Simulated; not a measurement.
# Habitual settings against a tight run: VFe3Si4 (P1, 8 atoms in the cell)

Self-consistent single point.

```
CELL_PARAMETERS angstrom
      3.18940     1.84140     2.63910
     -3.18940     1.84140     2.63910
      0.00000    -3.68280     2.63910
ATOMIC_POSITIONS crystal
  V  0.64160 0.63945 0.63585
  Fe 0.37149 0.85262 0.14137
  Fe 0.13820 0.37443 0.84623
  Fe 0.85895 0.13537 0.36907
  Si 0.33631 0.32408 0.33829
  Si 0.65747 0.15515 0.85117
  Si 0.85193 0.66094 0.15401
  Si 0.14400 0.85794 0.66398
```
Moments meant for the start (each program seeds them in its own way; μB, in the order of the atoms V Fe Fe Fe Si Si Si Si): 2.0 0.0 0.0 0.0 0.0 0.0 0.0 0.0.

Computed with PBEsol, default PAW files made with PBE (plane waves).

Base settings: basis.ecutwfc = 420 eV; kpoints.mp_grid.grid = 4 4 4; hamiltonian.xc = pbesol; hamiltonian.pseudopotentials = {kind: paw} (the program's default PAW files); magnetization.spin_polarized = true; scf.occupations.method = gaussian; scf.occupations.width = 0.272 eV.

Tight run (finer mesh or higher cutoff; not a proven limit): basis.ecutwfc: 420 eV → 590 eV; kpoints.mp_grid.grid: 4 4 4 → 6 6 6; scf.convergence.dr2_threshold: default (1e-07 eV) → 1e-09 eV. It gave Fermi level (on the code's own zero) 15.85 eV; pressure -6.86 GPa; largest force (vector length) 0.749 eV/Å; size of the cell's spin moment 0.00 μB.

Quick runs, as changes from the base:
- A: the base itself
- B: basis.ecutwfc: 420 eV → 335 eV; kpoints.mp_grid.grid: 4 4 4 → 6 6 6; kpoints.mp_grid.shift: default → 0.5 0.5 0.5
- C: basis.ecutwfc: 420 eV → 250 eV; kpoints.mp_grid.grid: 4 4 4 → 3 3 3; scf.convergence.dr2_threshold: default (1e-07 eV) → 0.001 eV

Energies are extrapolated to zero smearing width, which holds to low order in the width alone.

The count of work is k-points × plane waves × bands × iterations; it is no time. Core times come from one kind of shared machine and are given to one figure; runs under 30 s give none.

Pressures in the table are the program's without its Pulay estimate, at a fixed set of plane waves; the tight run's value above holds the estimate.

The starting cell comes from a database of computed structures (which also holds hypothetical and non-ambient phases and stackings), without a prior relaxation at this level. Its atoms were displaced at random from the sites of space group no. 146. The starting moments vanished: the run ended non-magnetic, which need not be the lowest state. The program warned that a starting moment was not kept. In the base run, with a pressure of about -7 GPa the cell is away from its equilibrium volume at this level. Without a gap this mesh is coarse (it stands for a supercell whose shortest vector is 18 Å).

```tsv
run	energy less tight (meV/atom)	pressure less tight (GPa)	largest miss in a force vector (eV/Å)	count of work / tight	core time / tight (rough)
A	0.9	-0.05	0.011	0.19	0.2
B	44.9	-6.10	0.029	0.43	0.7
C	1300.3	-100.07	0.309	0.037	0.1
```

Among the runs at the tight run's level, the energy misses run from 0.9 to 1300.3 meV/atom.

Left out of this page: 3 runs of the series outside the window shown, repeating another row's setting, or not comparable.

Keys are those of the program.
